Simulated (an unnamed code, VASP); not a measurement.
# Na2B: VASP beside the unnamed code

One calculation is typed for both programs; each brings its own data sets and cutoff. How far apart do they land? The cell is invented: other elements were put on sites of a known structure type. It may not be a known or stable phase. The cell is taken from a series of VASP runs on this material, whose earlier steps may have relaxed, scaled or displaced it; both programs get it as it stands.

Method: plane waves, with VASP 6.6.1 beside it; relaxation of cell and atoms at PBEsol, in the unnamed code.

## Step 1: The starting structure

Symmetry: P4/mmm, No. 123, tetragonal system. The conventional cell has a = 4.838 Å, b = 4.838 Å, c = 2.646 Å, α = 90.00°, β = 90.00°, γ = 90.00°. Nearest to Na lie 2 Na at 2.65 Å and 4 B at 2.76 Å. Nearest to B lie 2 B at 2.65 Å and 8 Na at 2.76 Å. Farther neighbours are not listed.

Coordinates:

```xyz
3
Lattice="4.8382 0.0000 0.0000 0.0000 4.8382 0.0000 0.0000 0.0000 2.6464" Properties=species:S:1:pos:R:3 pbc="T T T"
Na    2.4191    0.0000    1.3232
Na    0.0000    2.4191    1.3232
B     2.4191    2.4191    0.0000
```

## Step 2: VASP: relaxation of cell and atoms, PBEsol

The relaxed volume is the usual yardstick between codes: its relative difference is about their pressure difference at one cell divided by the bulk modulus.

Lines of VASP's logs that name or quote its potential files are left out.

Contents of INCAR:

```
SYSTEM = Na2B
PREC = Accurate
ENCUT = 420
EDIFF = 1E-06
NELM = 100
ISMEAR = 1
SIGMA = 0.2
LREAL = .FALSE.
ALGO = Normal
GGA = PS
LORBIT = 11
LWAVE = .FALSE.
LCHARG = .FALSE.
IBRION = 2
NSW = 60
ISIF = 3
EDIFFG = -0.01
```

Contents of POSCAR:

```
Na2B
1.0
    4.8382011200      0.0000000000      0.0000000000
    0.0000000000      4.8382011200      0.0000000000
    0.0000000000      0.0000000000      2.6463988900
Na B
2 1
Direct
    0.5000000000      0.0000000000      0.5000000000
    0.0000000000      0.5000000000      0.5000000000
    0.5000000000      0.5000000000      0.0000000000
```

Contents of KPOINTS:

```
Automatic mesh
0
Gamma
4 4 7
0 0 0
```

The projector-augmented-wave data sets are Na_pv and B (PBE family, release 64).

Started as:

```bash
mpirun -np 1 vasp_std
```

Numbers of over 12 decimals in the logs are rounded to 6 here.

The log of the run:

```text
[banner, memory and clock lines left out]
running    1 mpi-ranks, on    1 nodes
 distrk:  each k-point on    1 cores,    1 groups
 distr:  one band on    1 cores,    1 groups

 POSCAR found type information on POSCAR NaB
 POSCAR found :  2 types and       3 ions
|                                                                             |
|               ----> ADVICE to this user running VASP <----                  |
|                                                                             |
|     You enforced a specific xc type in the INCAR file but a different       |
|     [... a line on the potential file left out ...]
|     I HOPE YOU KNOW WHAT YOU ARE DOING!                                     |
|                                                                             |

 LDA part: xc-table for (Slater+PW92), standard interpolation
 POSCAR, INCAR and KPOINTS ok, starting setup
 FFT: planning ... GRIDC
 FFT: planning ... GRID_SOFT
 FFT: planning ... GRID
 WAVECAR not read
 entering main loop
       N       E                     dE             d eps       ncg     rms          rms(c)
DAV:   1     0.106305217566E+03    0.10631E+03   -0.82939E+03   576   0.126E+03
DAV:   2    -0.122860665979E+01   -0.10753E+03   -0.10519E+03   600   0.324E+02
DAV:   3    -0.735419980549E+01   -0.61256E+01   -0.59955E+01   704   0.871E+01
DAV:   4    -0.749070909713E+01   -0.13651E+00   -0.13586E+00   652   0.122E+01
DAV:   5    -0.749342657950E+01   -0.27175E-02   -0.27162E-02   724   0.177E+00    0.235E+00
DAV:   6    -0.687677082601E+01    0.61666E+00   -0.86510E-01   732   0.601E+00    0.979E-01
DAV:   7    -0.679239014348E+01    0.84381E-01   -0.25652E-01   712   0.278E+00    0.536E-01
DAV:   8    -0.678624438872E+01    0.61458E-02   -0.26455E-02   620   0.152E+00    0.112E-01
DAV:   9    -0.678500308185E+01    0.12413E-02   -0.33127E-03   668   0.500E-01    0.448E-02
DAV:  10    -0.678500507697E+01   -0.19951E-05   -0.37852E-04   600   0.167E-01    0.185E-02
DAV:  11    -0.678501655575E+01   -0.11479E-04   -0.53134E-05   696   0.389E-02    0.101E-02
DAV:  12    -0.678500745821E+01    0.90975E-05   -0.31157E-05   616   0.268E-02    0.443E-03
DAV:  13    -0.678500680141E+01    0.65680E-06   -0.21992E-06   628   0.120E-02
   1 F= -.67850068E+01 E0= -.67832498E+01  d E =-.678501E+01
 curvature:   0.00 expect dE= 0.000E+00 dE for cont linesearch  0.000E+00
 trial: gam= 0.00000 g(F)=  0.000E+00 g(S)=  0.419E-04 ort = 0.000E+00 (trialstep = 0.100E+01)
 search vector abs. value=  0.419E-04
 bond charge predicted
       N       E                     dE             d eps       ncg     rms          rms(c)
DAV:   1    -0.678516443658E+01   -0.15698E-03   -0.42895E-03   664   0.132E+00    0.800E-02
DAV:   2    -0.678507305627E+01    0.91380E-04   -0.14958E-04   692   0.241E-01    0.410E-02
DAV:   3    -0.678504064494E+01    0.32411E-04   -0.50316E-05   680   0.141E-01    0.485E-03
DAV:   4    -0.678503839841E+01    0.22465E-05   -0.28609E-06   468   0.341E-02    0.493E-04
DAV:   5    -0.678503837100E+01    0.27413E-07   -0.99719E-08   292   0.400E-03
   2 F= -.67850384E+01 E0= -.67832881E+01  d E =-.315696E-04
 trial-energy change:   -0.000032  1 .order   -0.000032   -0.000042   -0.000021
 step:   2.0408(harm=  2.0408)  dis= 0.00000  next Energy=    -6.785050 (dE=-0.427E-04)
 reached required accuracy - stopping structural energy minimisation
```

Hardware: 1 MPI rank of AMD EPYC 7R43 (Zen 3), shared host.

Parts of OUTCAR (step 2):

```text
ion  position               nearest neighbor table
   1  0.500  0.000  0.500-
   2  0.000  0.500  0.500-
   3  0.500  0.500  0.000-

  LATTYP: Found a simple tetragonal cell.
 ALAT       =     4.8382011200
 C/A-ratio  =     0.5469799259

 Subroutine GETGRP returns: Found 16 space group operations
 (whereof 16 operations were pure point group operations)

The static configuration has the point symmetry D_4h.

 Found     24 irreducible k-points:

   k-points           NKPTS =     24   k-points in BZ     NKDIM =     24   number of bands    NBANDS=     12

   dimension x,y,z NGX =    32 NGY =   32 NGZ =   18
   dimension x,y,z NGXF=    64 NGYF=   64 NGZF=   36

   ENCUT  =  420.0 eV  30.87 Ry    5.56 a.u.   8.08  8.08  4.42*2*pi/ulx,y,z

   NELECT =      17.0000    total number of electrons

 k-points in reciprocal lattice and weights: Automatic mesh
   0.00000000  0.00000000  0.00000000       0.009
   0.25000000  0.00000000  0.00000000       0.036
   0.50000000  0.00000000  0.00000000       0.018
   0.25000000  0.25000000  0.00000000       0.036
   0.50000000  0.25000000  0.00000000       0.036
   0.50000000  0.50000000  0.00000000       0.009
   0.00000000  0.00000000  0.14285714       0.018
   0.25000000  0.00000000  0.14285714       0.071
   0.50000000  0.00000000  0.14285714       0.036
[...]
0.50000000  0.25000000  0.42857143       0.071
   0.50000000  0.50000000  0.42857143       0.018

 average (electrostatic) potential at core
       1 -48.3934       2 -48.3934       3 -31.8872

 E-fermi :   1.2320

 k-point     1 :       0.0000    0.0000    0.0000
  band No.  band energies     occupation
    ...
      6     -22.6162      2.00000
      7      -5.8163      2.00000
      8       0.5894      2.00005
      9       0.5894      2.00005
     10       1.2469      0.87389
     11       5.3535      0.00000
     12       7.7805      0.00000

 k-point     2 :       0.2500    0.0000    0.0000
  band No.  band energies     occupation
    ...
      5     -22.6210      2.00000
      6     -22.6172      2.00000
      7      -5.6429      2.00000
      8      -0.7266      2.00000
      9       0.6967      2.00102
     10       2.4806     -0.00000
     11       5.4995      0.00000
     12       6.0688      0.00000

 k-point     3 :       0.5000    0.0000    0.0000
  band No.  band energies     occupation
    ...
      5     -22.6191      2.00000
      6     -22.6191      2.00000
      7      -5.4382      2.00000
      8      -1.4727      2.00000
      9       0.8178      2.01264
     10       3.7659     -0.00000
     11       4.1493     -0.00000
     12       5.3040      0.00000

  Total       -0.0052803     -0.0052803     -0.0254177      0.0000000      0.0000000      0.0000000
  in kB       -0.1367396     -0.1367396     -0.6582211      0.0000000      0.0000000      0.0000000
  external PRESSURE =      -0.3105668 kB  Pullay stress =       0.0000000 kB

  energy-cutoff  :      420.00
  volume of cell :       61.87
      direct lattice vectors                 reciprocal lattice vectors
     4.836919241  0.000000000  0.000000000     0.206743167  0.000000000 -0.000000000
     0.000000000  4.836919241  0.000000000     0.000000000  0.206743167 -0.000000000
     0.000000000  0.000000000  2.644467025    -0.000000000 -0.000000000  0.378148032

 POSITION                                       TOTAL-FORCE (eV/Angst)
 -----------------------------------------------------------------------------------
      2.41846      0.00000      1.32223         0.000000      0.000000      0.000000
      0.00000      2.41846      1.32223        -0.000000     -0.000000      0.000000
      2.41846      2.41846      0.00000         0.000000      0.000000      0.000000
 -----------------------------------------------------------------------------------
    total drift:                                0.000000      0.000000     -0.000000

  FREE ENERGIE OF THE ION-ELECTRON SYSTEM (eV)
  ---------------------------------------------------
  free  energy   TOTEN  =        -6.7850383710 eV

  energy  without entropy=       -6.7797875945  energy(sigma->0) =       -6.78328811

 reached required accuracy - stopping structural energy minimisation

 total charge
# of ion       s       p       d       tot
------------------------------------------
    1        0.106   5.997   0.000   6.103
    2        0.106   5.997   0.000   6.103
    3        0.773   0.689   0.000   1.462
--------------------------------------------------
tot          0.985  12.683   0.000  13.668

[... 3 further parts left out ...]
```

## Step 3: unnamed code: relaxation of cell and atoms, PBEsol

The unnamed code runs on its default PAW (the set named soft_2) files.

The same cell, functional, mesh and smearing now go to the unnamed code, which takes its cutoff from its data sets.

Contents of input.yaml:

```yaml
crystal:
  lattice:
    - [4.83820112, 0.0, 0.0]
    - [0.0, 4.83820112, 0.0]
    - [0.0, 0.0, 2.64639889]
  atoms:
    - { symbol: Na, position: [0.5, 0.0, 0.5] }
    - { symbol: Na, position: [0.0, 0.5, 0.5] }
    - { symbol: B, position: [0.5, 0.5, 0.0] }
hamiltonian:
  xc: pbesol
  pseudopotentials: { kind: paw }
kpoints:
  mp_grid: { grid: [4, 4, 7] }
scf:
  occupations: { method: methfessel_paxton, width: 0.2 }
relax:
  f_tol: 0.01
  max_steps: 60
  cell: { stress_tol: 0.05 }
output:
  forces: true
  stress: true
```

Started as:

```bash
dft run input.yaml --threads 4 --pin off --max-ram 9216MiB --backend cpu --events-out ev --progress --plain --runs-dir out
```

The log of the run:

```text
Engine: dft, aarch64-unknown-linux-gnu
Pseudopotentials: kind: paw
Pseudopotential: Na, paw, valence charge 9, recommended cutoff 420 eV (normal), Na.paw
Pseudopotential: B, paw, valence charge 3, recommended cutoff 420 eV (normal), B.paw
Functional definition: PBEsol
  exchange = pbesol_x
  correlation = pbesol_c
Crystal: 3 atoms, lattice volume = 61.947 Å³
Basis set: ecut = 420 eV, 1213 PW (Γ), exchange–correlation on 72×72×36 points (8 copies of the dense FFT grid, shifted against one another)
Bands: 15, of which v1, the nominal top of the filled ones, is band 11 counted from 1 (10 counted from 0)
Symmetry: 16 space group operations
Space group: P4/mmm (ITA 123), of the structure as read, at distance tolerance 4.0e-5 Å
k-points: 24 of 112
Non-local potential: Na, projectors of the file, l = 0: 3, l = 1: 2, l = 2: 1
Non-local potential: B, projectors of the file, l = 0: 2, l = 1: 2, l = 2: 1
PAW form: soft (Blöchl's): semilocal exchange-correlation on the pseudo side does not see the compensation charge
PAW frozen core: Na, regenerated for the run's functional, and the local potential with it (the file was generated under x = pbe(κ = 0.804, μ = 0.219515), c = pbe(β = 0.066725))
PAW frozen core: B, regenerated for the run's functional, and the local potential with it (the file was generated under x = pbe(κ = 0.804, μ = 0.219515), c = pbe(β = 0.066725))
PAW one-centre angular grid: Na, 110 points (default); XC on 64 Gauss nodes
PAW one-centre angular grid: B, 110 points (default); XC on 64 Gauss nodes
Initial density: superposition of atomic densities (neutral atoms: chi_scale 0, normalization atom), corrected by the library's trained network
Initial wavefunctions: pseudopotential atomic-orbital guess
Functional: x = pbesol(κ = 0.804, μ = 0.123457), c = pbesol(β = 0.046)
SCF iter   1: F=—  HF=-3101.359710 eV  |F-HF|=—  |Δ(HF+E_count)|=         —  Δρ=2.81e-3  dr2=5.14e-3  ethr=1.77e-3  ⟨swp⟩=4.9  Hψ=1590  notcnv=0
preconditioner: auto → none  [metal: Δε(μ)=0.065 eV  Ē_g=6.652 eV  σ=0.200 eV  W_gap=0.27  n_scr=8 (ndim 8)  ℏωp=10.5 eV  f_vac=0.000  D(μ)=1.44/eV (n_scr^D=8)  sad-step TF]
SCF iter   2: F=—  HF=-3101.358030 eV  |F-HF|=—  |Δ(HF+E_count)|=   1.68e-3  S|Δr|=    0.00e0  Δρ=1.33e-3  dr2=1.53e-3  ethr=2.45e-5  ⟨swp⟩=2.2  Hψ=686  notcnv=0
SCF iter   3: F=—  HF=-3101.357995 eV  |F-HF|=—  |Δ(HF+E_count)|=   3.46e-5  S|Δr|=    0.00e0  Δρ=3.48e-4  dr2=1.75e-4  ethr=7.28e-6  ⟨swp⟩=2.0  Hψ=423  notcnv=0
SCF iter   4: F=—  HF=-3101.357975 eV  |F-HF|=—  |Δ(HF+E_count)|=   2.02e-5  S|Δr|=    0.00e0  Δρ=1.42e-4  dr2=3.61e-5  ethr=8.33e-7  ⟨swp⟩=2.0  Hψ=418  notcnv=0
SCF iter   5: F=—  HF=-3101.357937 eV  |F-HF|=—  |Δ(HF+E_count)|=   3.85e-5  S|Δr|=    0.00e0  Δρ=7.04e-5  dr2=8.73e-6  ethr=1.72e-7  ⟨swp⟩=1.1  Hψ=361  notcnv=0
SCF iter   6: F=—  HF=-3101.357935 eV  |F-HF|=—  |Δ(HF+E_count)|=   1.35e-6  S|Δr|=    0.00e0  Δρ=1.65e-5  dr2=4.64e-7  ethr=4.16e-8  ⟨swp⟩=1.9  Hψ=395  notcnv=0
SCF iter   7: F=-3101.357935 eV  HF=-3101.357935 eV  |F-HF|=3.90e-9  |Δ(HF+E_count)|=   6.90e-8  S|Δr|=    0.00e0  Δρ=2.02e-6  dr2=6.32e-9  ethr=4.76e-10  ⟨swp⟩=4.0  Hψ=1032  notcnv=0
SCF 1 converged in 7 iterations: F = -3101.357935 eV  dr2 = 6.32e-9
  greatest PAW one-centre occupation: 0.999 electrons in one spin orbital (limit 2), on the Na atom at site 1 (counted from 0), in its partial waves of l = 0
relax step   1: F+E_penalty+E_count = -3101.35793510 eV  Δ(F+E_penalty+E_count) = +0.000e0 eV  max|allowed force component| = 2.840e-29 eV/Å  Δτ_max = 0.0000 Å  P = +0.079 GPa  Ω = 61.947 Å³  (7 SCF iters, dr2 threshold 1.00e-7 eV, accepted)
[...]
relax step   2: F+E_penalty+E_count = -3101.35796044 eV  Δ(F+E_penalty+E_count) = -2.534e-5 eV  max|allowed force component| = 1.499e-29 eV/Å  Δτ_max = 0.0000 Å  P = -0.010 GPa  Ω = 62.148 Å³  energy of the carried Pulay correction = -3.308e-5 eV  (4 SCF iters, dr2 threshold 2.95e-8 eV, accepted)
[...]
relax step   3: F+E_penalty+E_count = -3101.35799156 eV  Δ(F+E_penalty+E_count) = -3.111e-5 eV  max|allowed force component| = 1.525e-29 eV/Å  Δτ_max = 0.0000 Å  P = -0.010 GPa  Ω = 62.148 Å³  stress off target by 1.49e-2 GPa  SCF on the basis re-selected at this cell (its energy is not comparable with the rows above)  (5 SCF iters)
basis re-selected at this cell: Δ(F+E_penalty+E_count) = -3.111e-5 eV, ΔP = +0.000 GPa vs the last step (what re-selecting the basis moved, of the pressure what is left beyond the Pulay correction that the steps carried, after the strain that the cell walked since its last selection, with what the two solves' SCF thresholds leave and, on support functions, any second-order correction that the steps lacked; it is no m [...]
SCF converged after 5 iterations
Stability not checked: this state was not tested for a lower state beside it, because cold or Methfessel-Paxton smearing, or corrected tetrahedra, fill the levels in a way that the test cannot read (fill_not_monotonic; see scf.lower_state_search)
Free energy (F): -3101.357992 eV
Harris-Foulkes:  -3101.357992 eV  (|F-HF|=3.64e-12)
Internal energy: -3101.352805 eV  (E = F + TS)
E sigma→0 (E₀):  -3101.356695 eV
Entropy (-TS):   -0.005186 eV (-1.729 meV/atom)
Fermi energy:    3.261982 eV
Step filling:    the computed levels leave a gap of 0.0463 eV = 0.2 smearing widths at the electron count; against every level under it full and every level over it empty, smearing changes F+E_penalty+E_count by -2.573 meV and its σ→0 estimate by -1.276 meV
--- Per-component energies (eV) ---
  E_band       = -440.694339
  E_kinetic    = 279.725156
  E_local      = -2777.697763  (includes V_loc(G=0)·N_el)
  E_nonlocal   = 246.256957
  E_hartree    = 1011.828667
  E_xc         = -105.141065
  E_vxc        = -132.733527  (∫ρ·V_xc dr)
  E_paw        = -581.862126  (= ΣΔE_a)
  E_vpaw       = -79.902312  (= ΣTr[D̂ρ^β])
  E_aug_tail   = -0.000079  (compensation charges beyond the density's cutoff)
  E_ewald      = -1174.586650
  E_core_change = 0.124098  (= ΣΔE_core)
  E_smearing   = -0.005186  (= −TS)
  E_closure    = -0.000000  (closes the sum)
  Σ components = -3101.357992   (vs F -3101.357992, Δ=0.00e0)
--- Forces (eV/Å), atoms counted from 1 ---
  atom   1  Na    -0.00000000     0.00000000     0.00000000
  atom   2  Na     0.00000000     0.00000000     0.00000000
  atom   3  B      0.00000000     0.00000000     0.00000000
  max |Σ_I F_I| component: 2.05e-29 eV/Å
--- Stress (GPa, compression-positive) ---
       -0.014930       0.000000       0.000000
        0.000000      -0.014930       0.000000
        0.000000       0.000000       0.001116
  P = ⅓ Tr σ = -0.0096 GPa (-0.096 kbar)
--- Relaxed structure (2 steps of the walk, 2 accepted, 1 SCFs on fresh bases) ---
  F+E_penalty+E_count = -3101.35799156 eV   max|allowed force component| = 1.525e-29 eV/Å   (the final SCF, on the basis selected at the relaxed cell)
  cell:  # Å, volume = 62.1478 Å³
    - [4.846086, 0, 0.0]
    - [0, 4.846086, 0.0]
    - [0.0, 0.0, 2.646329]
  atoms:
    - { symbol: Na, position: [0.5, 0, 0.500000] }
    - { symbol: Na, position: [0, 0.5, 0.500000] }
    - { symbol: B, position: [0.5, 0.5, 0.0] }
```

The job ended after 1 s (4 threads of Arm Neoverse V2, shared host; peak memory 0.3 GiB; 3.2 s of CPU time).

## Step 4: Side by side

Known differences besides the potentials themselves: both relaxations stop at a tolerance, which leaves soft axes loose, and VASP keeps its plane-wave basis; the data sets hold 21 valence electrons in the unnamed code (default PAW (the set named soft_2) files) and 17 in VASP; the unnamed code makes its cores anew for this functional, VASP keeps those of its PBE data sets; VASP leaves aspherical gradient terms in its spheres out (LASPH is not set), the unnamed code keeps them; the unnamed code adds a Pulay correction to the stress that steers its cell, VASP none. Total energies have different zeros and are not compared.

Both answers:

```
                                         quantity  unnamed  VASP  difference
                                      volume (Å³)   62.15  61.87     +0.45 %
edge a after relaxation, in the typed setting (Å)   4.846  4.837     +0.19 %
edge c after relaxation, in the typed setting (Å)   2.646  2.644     +0.07 %
```

The walks stopped with -0.01 GPa left in the unnamed code and -0.03 GPa in VASP; each walk ends within a tolerance, so the volume difference is uncertain by about these residues over the bulk modulus, most in soft cells.

## Step 5: Outcome

```json
{
 "difference in volume (relaxation of cell and atoms, PBEsol)": "0.45 %"
}
```

In words: The difference in volume is 0.45 % (relaxation of cell and atoms, PBEsol), within the 1.2 % picked in this series as the mark of a large difference, as far as the stopping tolerances let one tell. Such differences can come from data sets, numerical settings and the points named under the comparisons, not from the functional's error against experiment.

[Lines on the potential files, build, host, timing and source positions are cut from VASP's logs without a mark.]

[Logs are printed without paths, hosts, clocks, repeated set-up lines and the standing remarks that a program may print on its own settings, such as how far it seeks lower states.]

[Hosts, paths, dates, database ids (printed as entryN), source tags and the programs' standing remarks are cut or masked in the printed files.]
